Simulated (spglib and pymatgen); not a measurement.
Simulated powder pattern, Fe Kα, λ = 1.93735 Å (kinematic, ideal powder, no thermal factors, no anomalous dispersion; the 14 strongest lines at most, above 1 %, up to 2θ = 90°):

```
2θ (°)  I/Imax (%)
------  ----------
28.49           11
33.81           15
39.31           46
40.23          100
41.23           98
51.97           16
53.53           11
58.97           28
64.18           12
71.12          9.6
73.80           22
77.19           15
81.78           13
85.01           27
```

Task: To which candidate does the pattern belong?
A) Ce5AgSn3, P6₃/mcm (No. 193), a = b = 9.5434 Å, c = 6.5634 Å, α = β = 90.00°, γ = 120.00°
B) CeCu5Ag, Pnma (No. 62), a = 8.2389 Å, b = 5.0474 Å, c = 10.3665 Å, α = β = γ = 90.00°
C) Ce5AgPb3, P6₃/mcm (No. 193), a = b = 9.7569 Å, c = 6.6626 Å, α = β = 90.00°, γ = 120.00°
D) Ce5NiPb3, P6₃/mcm (No. 193), a = b = 9.6061 Å, c = 6.4198 Å, α = β = 90.00°, γ = 120.00°

Result: C, Ce5AgPb3, P6₃/mcm (No. 193), a = b = 9.7569 Å, c = 6.6626 Å, α = β = 90.00°, γ = 120.00°

Other candidates: Ce5AgSn3, DFT-relaxed, Materials Project mp-1213880; CeCu5Ag, DFT-relaxed, Materials Project mp-1194241; Ce5NiPb3, DFT-relaxed, Materials Project mp-640447.

The structure is the DFT-relaxed one (GGA, GGA+U or r2SCAN) of Materials Project entry mp-1106401. (spglib and pymatgen; tolerance 0.01 Å.)
